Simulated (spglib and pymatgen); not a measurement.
Space group F-43m (No. 216); a = b = c = 6.365 Å, α = β = γ = 90.00°

```json
[
 {"atom": "Ga", "site": "4c", "symmetry": "-43m", "x": "0.2500", "y": "0.2500", "z": "0.2500"},
 {"atom": "Bi", "site": "4a", "symmetry": "-43m", "x": "0.0000", "y": "0.0000", "z": "0.0000"}
]
```

All Bi atoms are moved by 0.15 Å along [110], the rest is kept.

Q: Which space group has the crystal after this change?

A: Monoclinic, point group m (order 2, from 24), Pearson symbol mS4. Geometry alone; nothing is said of energy. Sites in one of the equivalent settings:

Space group Cm (No. 8); a = 7.7959 Å, b = 4.5010 Å, c = 4.5010 Å, α = 90.00°, β = 125.26°, γ = 90.00°

```
atom  site  symmetry       x       y       z
----  ----  --------  ------  ------  ------
Ga      2a         m  0.7500  0.5000  0.7500
Bi      2a         m  0.0000  0.0000  0.9667
```

The structure is the DFT-relaxed one (GGA, GGA+U or r2SCAN) of Materials Project entry mp-1018126. (spglib and pymatgen; tolerance 0.01 Å.)
